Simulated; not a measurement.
Input and output of a self-consistent single point for VAgO3 (R-3, 10 atoms in the cell) (unnamed code).

Method of the run: PBE, norm-conserving files (source: dft) (plane waves; the unnamed code).

```xyz
10
Lattice="2.4854 1.4349 4.5867 -2.4854 1.4349 4.5867 0.0000 -2.8699 4.5867" Properties=species:S:1:pos:R:3 pbc="T T T"
Ag     0.0000     0.0000     4.8899
Ag     0.0000     0.0000     8.8701
O     -0.8469    -1.6038     7.9587
O      1.8124     0.0685     7.9587
O     -0.9655     1.5353     7.9587
O      0.8469     1.6038     5.8013
O     -1.8124    -0.0685     5.8013
O      0.9655    -1.5353     5.8013
V      0.0000     0.0000     2.0145
V      0.0000     0.0000    11.7455
```
Moments meant for the start (each program seeds them in its own way; μB, in the order of the atoms Ag Ag O O O O O O V V): 0.0 0.0 0.0 0.0 0.0 0.0 0.0 0.0 2.0 2.0.

Reference input (self-consistent single point, DFT, PBE, plane waves, default PAW files): basis.ecutwfc = 30.9 Ry; kpoints.mp_grid.grid = 5 5 5; hamiltonian.xc = pbe; hamiltonian.pseudopotentials = {kind: paw} (the program's default PAW files); magnetization.spin_polarized = true; scf.occupations.method = methfessel_paxton; scf.occupations.width = 0.0147 Ry. This run's input differs from it in these lines:

Input for the unnamed code:
```diff
@@ -16,4 +16,2 @@
     - { symbol: V, position: [0.853600, 0.853600, 0.853600], spin: 2.0 }
-basis:
-  ecutwfc: 30.9 Ry
 kpoints:
@@ -22,3 +20,3 @@
   xc: pbe
-  pseudopotentials: { kind: paw }
+  pseudopotentials: { kind: nc, source: dft }
 magnetization:
```

Log, with long lists cut:

```
SCF iter   1: F=—  HF=-15392.356161 eV  |F-HF|=—  |Δ(HF+E_count)|=         —  Δρ=8.32e-2 (↑4.65e-2 ↓8.32e-2)  dr2=9.46e0  dr2_m=2.24e0  M=0.854 μB ∫|m|=3.183 μB  β_m=0.30  ethr=3.10e-3  ⟨swp⟩=6.3  Hψ=10664  notcnv=0
all-band conjugate gradients solve this SCF's bands
preconditioner: auto → Kerker (q_TF=auto, 2.737 Å⁻¹)
spin=Collinear: Kerker preconditioning applied to the charge; magnetization (m = ρ↑ − ρ↓) channel mixes plain (no charge-response kernel on spin).
   [... lines left out ...]
SCF 1 converged in 20 iterations: F = -15392.135391 eV  dr2 = 4.52e-9
Stability not checked (fill_not_monotonic)
Magnetization: -0.0000 μB (50.0000 up, 50.0000 down)
Absolute magnetization: 0.0000 μB (∫|ρ↑−ρ↓|)
Spin contamination: 0.0000 ħ² per cell (⟨S²⟩ above its minimum at these occupations)
Per-site moments (μB) at R_I (Å): [(-1.7677564369104884e-6, 0.8372921644068826), (-1.7677564369544314e-6, 0.837292164406883), (-1.1803516424741452e-6, 0.7553269002603679), (-1.180351642502606e-6, 0.755326900260368), (-1.1803516425813419e-6, [...]
Free energy (F): -15392.135391 eV
Internal energy: -15392.145280 eV  (E = F + TS)
E sigma→0 (E₀):  -15392.137864 eV
   [... lines left out ...]
Fermi energy:    14.577793 eV
   [... lines left out ...]
  atom  10  V     -0.00000000    -0.00000002     0.57309074
--- Stress (GPa, compression-positive) ---
       31.435935       0.000000       0.000000
       -0.000000      31.435935      -0.000000
       -0.000000      -0.000000      36.216065
  P = ⅓ Tr σ = 33.0293 GPa (330.293 kbar)
  The stress holds the Pulay correction. Without it, at fixed plane waves, as pw.x and ABINIT print it: P = 32.9644 GPa
```

The run converged in 20 iterations. Against the reference run the pressure moves little (32.98 to 33.03 GPa) and the largest force goes from 3.363 to 3.375 eV/Å. The full log also holds: “WARN basis.ecutwfc = 1240 eV, the default”.

The starting cell was generated: these elements placed on a structure prototype, without a prior relaxation; it need not be a known phase or ordering of this composition. The starting moments vanished: the run ended non-magnetic, which need not be the lowest state. The program warned that a starting moment was not kept. With a pressure of about 33 GPa the cell is away from its equilibrium volume at this level. Forces in this geometry exceed 1 eV/Å. The unnamed code's pressure includes its estimate of the finite-basis (Pulay) stress.

Cost on one core of a shared machine: roughly 90 s.
